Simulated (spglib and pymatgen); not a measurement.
# PrSiNi in I4₁md

```cif
data_Ni4Pr4Si4
_chemical_formula_sum 'Pr4 Si4 Ni4'
_space_group_name_H-M_alt 'I41md'
_space_group_IT_number 109
_space_group_name_Hall 'I 4bw -2'
_cell_length_a 4.14024
_cell_length_b 4.14024
_cell_length_c 13.84645
_cell_angle_alpha 90.000
_cell_angle_beta 90.000
_cell_angle_gamma 90.000
loop_
_atom_site_label
_atom_site_type_symbol
_atom_site_symmetry_multiplicity
_atom_site_Wyckoff_symbol
_atom_site_fract_x
_atom_site_fract_y
_atom_site_fract_z
_atom_site_occupancy
Pr1 Pr 4 a 0.00000 0.00000 0.82947 1
Si1 Si 4 a 0.00000 0.00000 0.24903 1
Ni1 Ni 4 a 0.00000 0.00000 0.41850 1
```

Question: What layers does a cut along (101) meet, and what is the surface unit cell?

Answer: Surface mesh 4.140 Å × 7.517 Å, angle 106.0°, area 29.92 Å². The stacking repeats (up to a lateral shift) every 3.967 Å. Layers (atoms within 0.1 Å grouped), per mesh:

```csv
layer,height (Å),atoms,gap to next (Å)
1,0.00,Pr,0.67
2,0.67,Si,0.67
3,1.34,Ni,0.32
4,1.66,Si,0.67
5,2.34,Ni,0.64
6,2.98,Pr,0.99
```

Coordinates from mp-1206335 of the Materials Project (computed, not measured). By spglib and pymatgen, symprec 0.01 Å.
